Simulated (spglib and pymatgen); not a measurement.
## Ca(BC3)2: one structure

Space group Fmm2 (No. 42); a = 5.167 Å, b = 8.924 Å, c = 9.048 Å, α = β = γ = 90.00°

| atom | site | symmetry | x | y | z |
|---|---|---|---|---|---|
| Ca | 4a | mm2 | 0.0000 | 0.0000 | 0.9991 |
| B | 8c | m.. | 0.0000 | 0.2569 | 0.1663 |
| C | 8b | ..2 | 0.2500 | 0.2500 | 0.4180 |
| C | 8b | ..2 | 0.2500 | 0.2500 | 0.0788 |
| C | 8c | m.. | 0.0000 | 0.2513 | 0.3373 |

### Question
Which lines does a powder of this crystal give with Cu Kα radiation (λ = 1.54184 Å)?

### Answer
Simulated powder pattern, Cu Kα, λ = 1.54184 Å (kinematic, ideal powder, no thermal factors, no anomalous dispersion; the 30 strongest lines at most, above 1 %, up to 2θ = 90°):

```json
[
 {"2θ (°)": "19.62", "I/Imax (%)": "44", "hkl": "(002)"},
 {"2θ (°)": "19.90", "I/Imax (%)": "48", "hkl": "(020)"},
 {"2θ (°)": "22.17", "I/Imax (%)": "100", "hkl": "(111)"},
 {"2θ (°)": "28.09", "I/Imax (%)": "21", "hkl": "(022)"},
 {"2θ (°)": "34.72", "I/Imax (%)": "5.8", "hkl": "(200)"},
 {"2θ (°)": "35.91", "I/Imax (%)": "28", "hkl": "(113)"},
 {"2θ (°)": "36.23", "I/Imax (%)": "28", "hkl": "(131)"},
 {"2θ (°)": "40.34", "I/Imax (%)": "12", "hkl": "(220)"},
 {"2θ (°)": "40.43", "I/Imax (%)": "37", "hkl": "(040)"},
 {"2θ (°)": "44.93", "I/Imax (%)": "23", "hkl": "(024)"},
 {"2θ (°)": "45.24", "I/Imax (%)": "47", "hkl": "(222)"},
 {"2θ (°)": "45.32", "I/Imax (%)": "8.3", "hkl": "(042)"},
 {"2θ (°)": "46.33", "I/Imax (%)": "12", "hkl": "(133)"},
 {"2θ (°)": "53.87", "I/Imax (%)": "3.4", "hkl": "(204)"},
 {"2θ (°)": "54.33", "I/Imax (%)": "3.0", "hkl": "(240)"},
 {"2θ (°)": "54.72", "I/Imax (%)": "7.1", "hkl": "(115)"},
 {"2θ (°)": "55.26", "I/Imax (%)": "6.8", "hkl": "(311)"},
 {"2θ (°)": "55.40", "I/Imax (%)": "6.5", "hkl": "(151)"},
 {"2θ (°)": "58.00", "I/Imax (%)": "6.5", "hkl": "(224)"},
 {"2θ (°)": "62.73", "I/Imax (%)": "4.7", "hkl": "(135)"},
 {"2θ (°)": "63.02", "I/Imax (%)": "4.5", "hkl": "(313)"},
 {"2θ (°)": "63.15", "I/Imax (%)": "4.9", "hkl": "(153)"},
 {"2θ (°)": "63.22", "I/Imax (%)": "4.5", "hkl": "(331)"},
 {"2θ (°)": "69.46", "I/Imax (%)": "2.8", "hkl": "(244)"},
 {"2θ (°)": "72.59", "I/Imax (%)": "9.0", "hkl": "(206)"},
 {"2θ (°)": "73.28", "I/Imax (%)": "4.4", "hkl": "(400)"},
 {"2θ (°)": "76.68", "I/Imax (%)": "3.6", "hkl": "(064)"},
 {"2θ (°)": "76.91", "I/Imax (%)": "7.4", "hkl": "(262)"},
 {"2θ (°)": "86.53", "I/Imax (%)": "11", "hkl": "(246)"},
 {"2θ (°)": "87.20", "I/Imax (%)": "5.5", "hkl": "(440)"}
]
```

The structure is the DFT-relaxed one (GGA, GGA+U or r2SCAN) of Materials Project entry mp-1227328. (spglib and pymatgen; tolerance 0.01 Å.)
